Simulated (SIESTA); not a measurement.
Band structure of TaTi (P1, 2 atoms in the cell).

```
TaTi
1.0
    1.63288    -2.29750     0.00000
    1.63288     2.29750     0.00000
    0.00000     0.00000     4.68413
Ti Ta
1 1
Cartesian
  1.59165  -0.02153   2.33890
  0.04122   0.02153   0.00316
```

Method of the run: GGA PBEsol, numerical atomic orbitals DZP, PseudoDojo PBEsol standard norm-conserving potentials (rewritten from UPF to PSML) (SIESTA 5.4.2).

Settings: XC.functional = GGA; XC.authors = PBEsol; potentials = PseudoDojo PBEsol standard; PAO.BasisSize = DZP; PAO.EnergyShift = 0.005 Ry; MeshCutoff = 350 Ry; kgrid.MonkhorstPack = 8 8 5; OccupationFunction = MP; OccupationMPOrder = 0; ElectronicTemperature = 200 meV; MaxSCFIterations = 150; SCF.Mixer.Method = Pulay; SCF.Mixer.Weight = 0.2; SCF.Mixer.History = 6.

The starting cell comes from a database of computed structures (which also holds hypothetical and non-ambient phases and stackings), without a prior relaxation at this level. Its atoms were displaced at random from the sites of space group no. 65. Spin-orbit coupling is off. Spin polarisation is off. Values carry the incompleteness of an atom-centred basis.

Levels in eV from the Fermi level, bands 9 to 14:
```csv
point,9,10,11,12,13,14
Γ,-7.12,-3.47,-1.13,0.75,0.81,1.01
X,-2.64,-2.36,-2.15,-1.13,0.34,2.91
S,-3.24,-1.73,-1.64,-0.74,-0.50,0.07
R,-3.72,-3.42,-1.25,-0.66,1.24,1.62
A,-1.89,-1.70,-1.18,-0.87,-0.69,-0.66
Z,-5.84,-4.02,-0.70,-0.25,0.16,0.36
Y,-3.84,-3.04,-2.66,-0.87,1.51,2.94
X1,-2.64,-2.36,-2.15,-1.13,0.34,2.91
A1,-1.89,-1.70,-1.18,-0.87,-0.69,-0.66
T,-3.18,-2.07,-1.56,-0.93,1.06,1.11
```

Bands cross the Fermi level along this path, so the cell is metallic at this level.

Higher empty bands are left out: an atom-centred basis made for the valence describes them poorly.
